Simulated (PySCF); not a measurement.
(2R)-2-fluorobutan-1-ol (C4H9FO), SMILES CC[C@@H](F)CO. Atoms are numbered in the order given.

```xyz
15

C     -2.3482     0.2146     0.2959
C     -0.9872     0.4943    -0.3356
C      0.1298    -0.3341     0.2700
F     -0.1182    -1.6849     0.0504
C      1.5058    -0.0225    -0.3139
O      1.8919     1.3109    -0.0749
H     -2.6050    -0.8515     0.2008
H     -3.1422     0.8033    -0.1884
H     -2.3490     0.4668     1.3694
H     -1.0152     0.2832    -1.4188
H     -0.7030     1.5534    -0.2276
H      0.1560    -0.1851     1.3684
H      2.2340    -0.7539     0.0853
H      1.4677    -0.1594    -1.4064
H      2.0846     1.4063     0.8647
```
Charge 0, spin multiplicity 1.

Geometry: ωB97X-D3(BJ)/def2-SVP. The values are those of a single conformer.

These are PBE0/pcSseg-1 (PySCF) values and carry that method's errors.

GIAO shieldings, no solvent; atoms listed in one row are averaged. δ = σ(ref) − σ: ¹³C against TMS (σ = 186.3 ppm); ¹⁹F against CFCl3 (σ = 167.2 ppm); ¹⁷O against H2O (σ = 334.2 ppm); ¹H against TMS (σ = 31.56 ppm), references at their B3LYP-D3(BJ)/def2-TZVP geometries, non-relativistic.

Computed chemical shifts:
| nucleus | atoms | count | δ (ppm) |
|---|---|---|---|
| ¹³C | C3 | 1 | 99.0 |
| ¹³C | C5 | 1 | 70.5 |
| ¹³C | C2 | 1 | 31.3 |
| ¹³C | C1 | 1 | 14.2 |
| ¹⁹F | F4 | 1 | -228.5 |
| ¹⁷O | O6 | 1 | 24.1 |
| ¹H | H13 | 1 | 4.23 |
| ¹H | H12 | 1 | 4.13 |
| ¹H | H14 | 1 | 3.56 |
| ¹H | H11 | 1 | 2.17 |
| ¹H | H10 | 1 | 1.55 |
| ¹H | H7, H8, H9 | 3 | 1.45 |
| ¹H | H15 | 1 | -0.06 |
